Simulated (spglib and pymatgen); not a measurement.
```cif
data_Te8Ti10
_chemical_formula_sum 'Ti10 Te8'
_space_group_name_H-M_alt 'I4/m'
_space_group_IT_number 87
_space_group_name_Hall '-I 4'
_cell_length_a 10.19785
_cell_length_b 10.19785
_cell_length_c 3.75797
_cell_angle_alpha 90.000
_cell_angle_beta 90.000
_cell_angle_gamma 90.000
loop_
_atom_site_label
_atom_site_type_symbol
_atom_site_symmetry_multiplicity
_atom_site_Wyckoff_symbol
_atom_site_fract_x
_atom_site_fract_y
_atom_site_fract_z
_atom_site_occupancy
Ti1 Ti 2 a 0.00000 0.00000 0.00000 1
Ti2 Ti 8 h 0.31387 0.37903 0.00000 1
Te1 Te 8 h 0.06008 0.27784 0.00000 1
```

Task: List the strongest reflections for Ag Kα radiation (λ = 0.560885 Å).

Result: Simulated powder pattern, Ag Kα, λ = 0.560885 Å (kinematic, ideal powder, no thermal factors, no anomalous dispersion; the 30 strongest lines at most, above 1 %, up to 2θ = 30°):

```tsv
2θ (°)	I/Imax (%)	hkl
8.92	47	(220)
9.12	16	(101)
9.98	37	(130)+(310)
11.10	100	(211)+(121)
12.77	79	(301)
13.40	14	(330)
14.13	47	(420)+(240)
14.26	16	(231)+(321)
15.60	68	(141)
16.12	11	(510)+(150)
17.17	26	(002)
18.00	39	(431)+(341)
18.45	26	(350)+(530)
19.09	12	(251)+(521)
19.38	12	(222)
19.89	13	(132)+(312)
22.30	25	(422)+(242)
22.43	15	(170)+(550)
22.88	7.4	(640)+(460)
23.63	7.1	(512)+(152)
24.67	29	(721)+(271)
25.31	20	(352)+(532)
26.29	25	(561)+(651)
26.85	8.3	(213)+(123)
27.06	9.7	(741)+(811)
27.61	7.6	(303)
28.38	14	(172)+(552)
28.74	7.3	(642)+(462)
29.07	9.8	(143)
29.96	8.1	(901)
```

Coordinates from mp-7498 of the Materials Project (computed, not measured). Worked out with spglib and pymatgen to 0.01 Å.
